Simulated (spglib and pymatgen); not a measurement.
## YCu: one structure

Space group Pm-3m (No. 221); a = b = c = 3.458 Å, α = β = γ = 90.00°

```
atom  site  symmetry       x       y       z
----  ----  --------  ------  ------  ------
Y       1a      m-3m  0.0000  0.0000  0.0000
Cu      1b      m-3m  0.5000  0.5000  0.5000
```

Task: Which lines does a powder of this crystal give with Cu Kα radiation (λ = 1.54184 Å)?

Result: Simulated powder pattern, Cu Kα, λ = 1.54184 Å (kinematic, ideal powder, no thermal factors, no anomalous dispersion; the 30 strongest lines at most, above 1 %, up to 2θ = 90°):

| 2θ (°) | d (Å) | I/Imax (%) | hkl |
|---|---|---|---|
| 25.76 | 3.458 | 2.1 | (100) |
| 36.75 | 2.445 | 100 | (110) |
| 52.96 | 1.729 | 17 | (200) |
| 66.20 | 1.412 | 33 | (211) |
| 78.18 | 1.223 | 10 | (220) |
| 89.65 | 1.094 | 15 | (310) |

The structure is the DFT-relaxed one (GGA, GGA+U or r2SCAN) of Materials Project entry mp-712. (spglib and pymatgen; tolerance 0.01 Å.)
